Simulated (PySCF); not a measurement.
Gas-phase reaction: 2 SiHCl2 + Si2H6 → 4 SiH2Cl

Energies from PySCF, thermal terms from the rigid-rotor harmonic-oscillator model, ideal gas at 1 bar. † marks an energy on the PBE0/def2-TZVP geometry and frequencies. CCSD(T) freezes the core. Open shells (unrestricted): SiHCl2 (multiplicity 2), SiH2Cl (multiplicity 2); the rest are closed-shell singlets. B3LYP is the form with VWN-RPA correlation. SiHCl2, SiH2Cl: computed as isolated molecules; such fragments, hydroxides, amides, oligomers or adducts are transient or little studied in the gas. CCSD(T) isn't extrapolated to the basis-set limit.

| level | ΔH°(298 K), kJ |
|---|---|
| B3LYP/def2-TZVP† | (withheld) |
| BLYP/def2-TZVP† | (withheld) |
| CCSD(T)/def2-SVP† | 314 |
| CCSD(T)/def2-TZVPP† | 327 |
| M06-2X/def2-TZVP† | 314 |
| PBE0/def2-QZVP† | 318 |
| r2SCAN/def2-TZVP† | (withheld) |
| LDA/def2-TZVP† | (withheld) |

Some entries are withheld; supply them.


- B3LYP/def2-TZVP†, ΔH°(298 K), kJ: 308
- BLYP/def2-TZVP†, ΔH°(298 K), kJ: 301
- r2SCAN/def2-TZVP†, ΔH°(298 K), kJ: 314
- LDA/def2-TZVP†, ΔH°(298 K), kJ: 369
